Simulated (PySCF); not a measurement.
Gas-phase reaction: 2 SiCl2 + O2 → Si2O2 + 4 Cl

Computed with PySCF and rigid-rotor harmonic-oscillator thermochemistry at 1 bar. † marks an energy on the PBE0/def2-TZVP geometry and frequencies; other levels use their own. MP2 freezes the core. 6-31G* has spherical d functions here. Open shells (unrestricted): O2 (multiplicity 3), Cl (multiplicity 2); the rest are closed-shell singlets. Spin-orbit splitting is ignored; it lowers the true energy and changes the entropy of Cl. B3LYP is the form with VWN-RPA correlation. Si2O2: computed as isolated molecules; such fragments, hydroxides, amides, oligomers or adducts are transient or little studied in the gas. MP2 isn't extrapolated to the basis-set limit.

PBE0/def2-TZVP gives ΔH°(298 K) = 469 kJ.

Problem. What do MP2/def2-SVP†, B3LYP/6-31G*, M06-2X/def2-TZVP† give?

Solution. MP2/def2-SVP†: 386 kJ; B3LYP/6-31G*: 418 kJ; M06-2X/def2-TZVP†: 419 kJ. For scale, ΔH°(298 K) is 469 kJ at this level, 440 kJ at ωB97M-V/def2-TZVP†, and runs from 154 to 613 kJ over the 20 levels computed († marks an energy on the PBE0/def2-TZVP geometry).
